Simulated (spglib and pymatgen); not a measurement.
Space group P2₁/c (No. 14); a = 5.353 Å, b = 8.585 Å, c = 9.030 Å, α = 90.00°, β = 119.76°, γ = 90.00°

```tsv
atom	site	symmetry	x	y	z
Mg	2a	-1	0.0000	0.0000	0.0000
Zn	4e	1	0.0183	0.3609	0.1117
As	4e	1	0.6486	0.1934	0.1933
O	4e	1	0.7269	0.1370	0.0396
O	4e	1	0.2067	0.5672	0.1359
O	4e	1	0.1767	0.8717	0.2451
O	4e	1	0.2842	0.1965	0.1155
```

### Question
Do the factor-group analysis of the Γ-point phonons.

### Answer
Point group 2/m, 26 atoms in the primitive cell, 78 modes. Γ = 18Ag + 18Bg + 21Au + 21Bu. Acoustic: Au + 2Bu. IR active: 20Au + 19Bu. Raman active: 18Ag + 18Bg. Silent: none. (Labels as in phonopy's character tables, standard setting.)

The structure is the DFT-relaxed one (GGA, GGA+U or r2SCAN) of Materials Project entry mp-1210656. Analysis: spglib and pymatgen, 0.01 Å.
